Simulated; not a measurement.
Variants of one calculation on K2Te2Pt (P1, 5 atoms in the cell)

```yaml
crystal:
  lattice:
    - [-1.99412, 3.96547, 5.16282]
    - [1.99412, -3.96547, 5.16282]
    - [1.99412, 3.96547, -5.16282]
  atoms:
    - { symbol: K, position: [0.30000, 0.79089, 0.50385] }
    - { symbol: K, position: [0.70137, 0.20782, 0.49243] }
    - { symbol: Te, position: [0.77898, 0.51388, 0.29600] }
    - { symbol: Te, position: [0.21966, 0.48742, 0.71757] }
    - { symbol: Pt, position: [0.99999, 0.99999, 0.99015] }
```

Base run A: the program with PBE0, default PAW files made with PBE, self-consistent single point.

Its settings: basis.ecutwfc = 420 eV; kpoints.mp_grid.grid = 2 3 3; kpoints.mp_grid.shift = 0.5 0.5 0.5; hamiltonian.xc = pbe0; hamiltonian.pseudopotentials = {kind: paw} (the program's default PAW files); scf.occupations.method = fixed.

The starting cell comes from a database of computed structures (which also holds hypothetical and non-ambient phases and stackings), without a prior relaxation at this level. Its atoms were displaced at random from the sites of space group no. 71. Spin-orbit coupling is off. In the base run, forces exceed 1 eV/Å. The program's pressure includes its estimate of the finite-basis (Pulay) stress. Another mesh or the band path of this cell gives a smaller gap, so this value is not converged in the mesh.

ΔF is the free energy per atom less that of run A. A dash stands where there is no value to compare (another energy zero or no entropy term, no result, no spin, no clean gap, or a mesh too coarse for one). Absolute energies have different zeros for different potentials, functionals, Hubbard and dispersion terms and are not compared across them.

Run A gave: pressure (GPa) -0.16; largest force (eV/Å) 1.068; gap on the mesh (eV) 2.451; k-points 9.

Runs:
- B: hamiltonian.xc: pbe0 → pbesol [PBEsol]
- C: hamiltonian.xc: pbe0 → hse06 [HSE06]
- D: kpoints.mp_grid.grid: 2 3 3 → 2 2 2
- E: kpoints.mp_grid.grid: 2 3 3 → 2 4 4
- F: kpoints.mp_grid.shift: 0.5 0.5 0.5 → default
- G: scf.convergence.dr2_threshold: default (1e-07 eV) → 1e-06 eV
- H: scf.mixing.algorithm: default (the program chose MSR1) → broyden; scf.mixing.ndim: default → 4
- I: scf.mixing.preconditioner: default (the program chose none) → kerker; scf.mixing.q_tf: default → 1.5
- J: scf.mixing.algorithm: default (the program chose MSR1) → broyden; scf.mixing.beta: default → 0.3

Task: What does run B change against A?

Result: The pressure goes from -0.16 to -1.11 GPa, the largest force goes from 1.068 to 0.989 eV/Å and the gap on the mesh goes from 2.451 to 1.009 eV.

Task: What does run F change against A?

Result: The free energy hardly moves (within 1 meV/atom), the pressure stays at -0.16 GPa, the largest force hardly changes (1.068 to 1.066 eV/Å) and the gap on the mesh goes from 2.451 to 2.295 eV.

```
run  ΔF (meV/atom)  pressure (GPa)  largest force (eV/Å)  gap on the mesh (eV)  k-points
---  -------------  --------------  --------------------  --------------------  --------
A             0.00           -0.16                 1.068                 2.451         9
B                –           -1.11                 0.989                 1.009         9
C                –           -0.16                 1.058                 1.795         9
D              8.6           -0.02                 1.173                 2.962         4
E             13.9           -0.02                 1.036                 2.390        16
F             0.25           -0.16                 1.066                 2.295        10
G             0.00           -0.16                 1.068                 2.451         9
H             0.00           -0.16                 1.067                 2.451         9
I             0.00           -0.16                 1.067                 2.451         9
J             0.00           -0.16                 1.067                 2.451         9
```

Keys are those of the program.
